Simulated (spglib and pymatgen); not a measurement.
## RbSbMoO₆ in Ima2

Space group Ima2 (No. 46); a = 7.262 Å, b = 10.293 Å, c = 7.599 Å, α = β = γ = 90.00°

```csv
atom,site,symmetry,x,y,z
Rb,4b,m..,0.2500,0.3619,0.4652
Sb,4a,..2,0.0000,0.0000,0.5036
Mo,4b,m..,0.7500,0.2397,0.2218
O,4b,m..,0.7500,0.1829,0.0007
O,4b,m..,0.2500,0.4222,0.0048
O,8c,1,0.5621,0.1273,0.3129
O,8c,1,0.0620,0.6288,0.1931
```

Task: How many optical modes are there at Γ, of which symmetry, and which show in IR and Raman spectra?

Result: Point group mm2, 18 atoms in the primitive cell, 54 modes. Γ = 15A1 + 11A2 + 12B1 + 16B2. Acoustic: A1 + B1 + B2. IR active: 14A1 + 11B1 + 15B2. Raman active: 14A1 + 11A2 + 11B1 + 15B2. Silent: none. (Labels as in phonopy's character tables, standard setting.)

The structure is the DFT-relaxed one (GGA, GGA+U or r2SCAN) of Materials Project entry mp-1219606. Analysis: spglib and pymatgen, 0.01 Å.
